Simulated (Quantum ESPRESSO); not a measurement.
Output of a Quantum ESPRESSO run (abridged):

```
     G-vector sticks info
     --------------------
     sticks:   dense  smooth     PW     G-vecs:    dense   smooth      PW
     Sum         511     421    139                 7727     5577    1037

     bravais-lattice index     =            2
     lattice parameter (alat)  =       8.6223  a.u.
     unit-cell volume          =     160.2516 (a.u.)^3
     number of atoms/cell      =            2
     number of atomic types    =            2
     number of electrons       =         8.00
     number of Kohn-Sham states=            8
     kinetic-energy cutoff     =      40.0000  Ry
     charge density cutoff     =     200.0000  Ry
     scf convergence threshold =      1.0E-10
     mixing beta               =       0.7000
     number of iterations used =            8  plain     mixing
     Exchange-correlation=  SLA  PW   PBX  PBC
                           (   1   4   3   4   0   0   0)

     crystal axes: (cart. coord. in units of alat)
               a(1) = (  -0.500000   0.000000   0.500000 )
               a(2) = (   0.000000   0.500000   0.500000 )
               a(3) = (  -0.500000   0.500000   0.000000 )

     reciprocal axes: (cart. coord. in units 2 pi/alat)
               b(1) = ( -1.000000 -1.000000  1.000000 )
               b(2) = (  1.000000  1.000000  1.000000 )
               b(3) = ( -1.000000  1.000000 -1.000000 )

     ./b_pbe_v1.4.uspp.F.UPF
     Pseudo is Ultrasoft + core correction, Zval =  3.0
     Using radial grid of  781 points,  4 beta functions with:
     Q(r) pseudized with  8 coefficients,  rinner =    1.100   1.100   1.100

     ./p_pbe_v1.5.uspp.F.UPF
     Pseudo is Ultrasoft + core correction, Zval =  5.0
     Using radial grid of  903 points,  6 beta functions with:
     Q(r) pseudized with  8 coefficients,  rinner =    1.300   1.300   1.300
                                                       1.300   1.300

     atomic species   valence    mass     pseudopotential
     B                 3.00    10.81000     B ( 1.00)
     P                 5.00    30.97380     P ( 1.00)

     24 Sym. Ops. (no inversion) found

     point group T_d (-43m)
     there are  5 classes
   Cartesian axes

     site n.     atom                  positions (alat units)
         1        B      tau(   1) = (   0.0000000   0.0000000   0.0000000  )
         2        P      tau(   2) = (  -0.2500000   0.2500000   0.2500000  )

   Crystallographic axes

     site n.     atom                  positions (cryst. coord.)
         1        B      tau(   1) = (  0.0000000  0.0000000  0.0000000  )
         2        P      tau(   2) = (  0.2500000  0.2500000  0.2500000  )

     number of k points=    35  Fermi-Dirac smearing, width (Ry)=  0.0037
                       cart. coord. in units 2pi/alat
        k(    1) = (   0.0000000   0.0000000   0.0000000), wk =   0.0027435
        k(    2) = (  -0.1111111   0.1111111  -0.1111111), wk =   0.0219479
        k(    3) = (  -0.2222222   0.2222222  -0.2222222), wk =   0.0219479
   [... 32 lines left out ...]

     Dense  grid:     7727 G-vectors     FFT dimensions: (  27,  27,  27)

     Smooth grid:     5577 G-vectors     FFT dimensions: (  25,  25,  25)

     Initial potential from superposition of free atoms

     starting charge       7.9996, renormalised to       8.0000

     Self-consistent Calculation

     iteration #  1     ecut=    40.00 Ry     beta= 0.70
     Davidson diagonalization with overlap

---- Real-time Memory Report at c_bands before calling an iterative solver
            69 MiB given to the printing process from OS
            17 MiB allocation reported by mallinfo(arena+hblkhd)
------------------
     ethr =  1.00E-02,  avg # of iterations =  3.3

     total energy              =     -21.93613155 Ry
     estimated scf accuracy    <       0.15337002 Ry

     iteration #  2     ecut=    40.00 Ry     beta= 0.70
     Davidson diagonalization with overlap

---- Real-time Memory Report at c_bands before calling an iterative solver
            75 MiB given to the printing process from OS
            40 MiB allocation reported by mallinfo(arena+hblkhd)
------------------
     ethr =  1.92E-03,  avg # of iterations =  2.1

     total energy              =     -21.96646975 Ry
     estimated scf accuracy    <       0.03323629 Ry

     iteration #  3     ecut=    40.00 Ry     beta= 0.70
     Davidson diagonalization with overlap

---- Real-time Memory Report at c_bands before calling an iterative solver
            77 MiB given to the printing process from OS
            40 MiB allocation reported by mallinfo(arena+hblkhd)
------------------
     ethr =  4.15E-04,  avg # of iterations =  1.3

     total energy              =     -21.97312456 Ry
     estimated scf accuracy    <       0.00068771 Ry

   [... 3 blocks of this kind left out ...]

     iteration #  7     ecut=    40.00 Ry     beta= 0.70
     Davidson diagonalization with overlap

---- Real-time Memory Report at c_bands before calling an iterative solver
            77 MiB given to the printing process from OS
            41 MiB allocation reported by mallinfo(arena+hblkhd)
------------------
     ethr =  1.17E-10,  avg # of iterations =  3.9

     total energy              =     -21.97333659 Ry
     estimated scf accuracy    <          9.3E-10 Ry

     iteration #  8     ecut=    40.00 Ry     beta= 0.70
     Davidson diagonalization with overlap

---- Real-time Memory Report at c_bands before calling an iterative solver
            77 MiB given to the printing process from OS
            41 MiB allocation reported by mallinfo(arena+hblkhd)
------------------
     ethr =  1.17E-11,  avg # of iterations =  2.6

     End of self-consistent calculation

          k = 0.0000 0.0000 0.0000 (   701 PWs)   bands (ev):

    -6.3122   8.9950   8.9950   8.9950  12.3808  12.3808  12.3808  16.1370

     occupation numbers
     1.0000   1.0000   1.0000   1.0000   0.0000   0.0000   0.0000   0.0000

          k =-0.1111 0.1111-0.1111 (   685 PWs)   bands (ev):

    -6.0930   7.4701   8.6485   8.6485  12.8420  12.8602  12.8602  16.7921

     occupation numbers
     1.0000   1.0000   1.0000   1.0000   0.0000   0.0000   0.0000   0.0000

   [... 33 blocks of this kind left out ...]

     the Fermi energy is     9.6229 ev

!    total energy              =     -21.97333659 Ry
     estimated scf accuracy    <          4.3E-11 Ry
     smearing contrib. (-TS)   =      -0.00000000 Ry
     internal energy E=F+TS    =     -21.97333659 Ry

     The total energy is F=E-TS. E is the sum of the following terms:
     one-electron contribution =       6.58522759 Ry
     hartree contribution      =       1.28277906 Ry
     xc contribution           =      -8.97169562 Ry
     ewald contribution        =     -20.86964762 Ry

     convergence has been achieved in   8 iterations

     Forces acting on atoms (cartesian axes, Ry/au):

     atom    1 type  1   force =     0.00000000    0.00000000    0.00000000
     atom    2 type  2   force =    -0.00000000   -0.00000000   -0.00000000

     Total force =     0.000000     Total SCF correction =     0.000000

          total   stress  (Ry/bohr**3)                   (kbar)     P=      -16.91
  -0.00011492  -0.00000000  -0.00000000          -16.91       -0.00       -0.00
  -0.00000000  -0.00011492   0.00000000           -0.00      -16.91        0.00
  -0.00000000   0.00000000  -0.00011492           -0.00        0.00      -16.91

   JOB DONE.
```

Reconstruct the input of this run.

Other spellings and defaults could give the same log, and not every line can be read from it. The input that was run (DFT, PBE, plane waves, GBRV 1.5 ultrasoft (PBE) pseudopotentials):

```fortran
&CONTROL
 calculation = 'scf',
 prefix = 'bp',
 outdir = './tmp/',
 pseudo_dir = './',
 verbosity = 'high',
 tprnfor = .true.,
 tstress = .true.,
/
&SYSTEM
 ibrav = 2,
 celldm(1) = 8.6222533888,
 nat = 2,
 ntyp = 2,
 ecutwfc = 40,
 ecutrho = 200,
 occupations = 'smearing',
 smearing = 'fd',
 degauss = 0.0036749,
/
&ELECTRONS
 conv_thr = 1e-10,
/
ATOMIC_SPECIES
B     10.8100  b_pbe_v1.4.uspp.F.UPF
P     30.9738  p_pbe_v1.5.uspp.F.UPF
ATOMIC_POSITIONS {alat}
B     0.0000000000    0.0000000000    0.0000000000
P    -0.2500000000    0.2500000000    0.2500000000
K_POINTS {automatic}
9 9 9  0 0 0
```

The starting cell has typed, rounded lattice constants, without a prior relaxation at this level. Its lattice was rescaled by up to half a per cent.
